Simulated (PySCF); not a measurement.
Gas-phase reaction: 2 SeF6 + H2Se = 3 SeF4 + 2 H

Method: PySCF energies plus ideal-gas RRHO corrections (1 bar). † marks an energy on the PBE0/def2-TZVP geometry and frequencies; other levels use their own. MP2 freezes the core. 6-31G* has spherical d functions here. Open shells (unrestricted): H (multiplicity 2); the rest are closed-shell singlets. B3LYP is the form with VWN-RPA correlation. Se: all electrons, no relativistic terms. MP2 isn't extrapolated to the basis-set limit; its ΔH°(298 K) is 453.7 kJ in def2-SVP and 412.6 kJ in def2-TZVPP. The harmonic model lacks anharmonicity and excited electronic states, which grow with temperature; levels with a mode under 35 cm⁻¹ are left out.

```json
[
 {"level": "B3LYP/def2-TZVP†", "ΔE electronic, kJ": "331", "ΔH°(298 K), kJ": "293", "ΔS°(298 K), J/K": "320", "ΔG°(1800 K), kJ": "-313"},
 {"level": "HF/6-31G*", "ΔE electronic, kJ": "365", "ΔH°(298 K), kJ": "325", "ΔS°(298 K), J/K": "313", "ΔG°(1800 K), kJ": "-269"},
 {"level": "HF/def2-TZVP†", "ΔE electronic, kJ": "408", "ΔH°(298 K), kJ": "369", "ΔS°(298 K), J/K": "320", "ΔG°(1800 K), kJ": "-237"},
 {"level": "M06-2X/def2-TZVP†", "ΔE electronic, kJ": "465", "ΔH°(298 K), kJ": "427", "ΔS°(298 K), J/K": "320", "ΔG°(1800 K), kJ": "-179"},
 {"level": "MP2/def2-TZVPP†", "ΔE electronic, kJ": "451", "ΔH°(298 K), kJ": "413", "ΔS°(298 K), J/K": "320", "ΔG°(1800 K), kJ": "-193"},
 {"level": "PBE/def2-SVP", "ΔE electronic, kJ": "364", "ΔH°(298 K), kJ": "328", "ΔS°(298 K), J/K": "323", "ΔG°(1800 K), kJ": "-283"},
 {"level": "r2SCAN/def2-TZVP†", "ΔE electronic, kJ": "404", "ΔH°(298 K), kJ": "365", "ΔS°(298 K), J/K": "320", "ΔG°(1800 K), kJ": "-241"},
 {"level": "ωB97X-V/def2-TZVP†", "ΔE electronic, kJ": "418", "ΔH°(298 K), kJ": "380", "ΔS°(298 K), J/K": "320", "ΔG°(1800 K), kJ": "-226"}
]
```
ΔH° is lowest at B3LYP/def2-TZVP† and highest at M06-2X/def2-TZVP†. No reference value is set beside these.
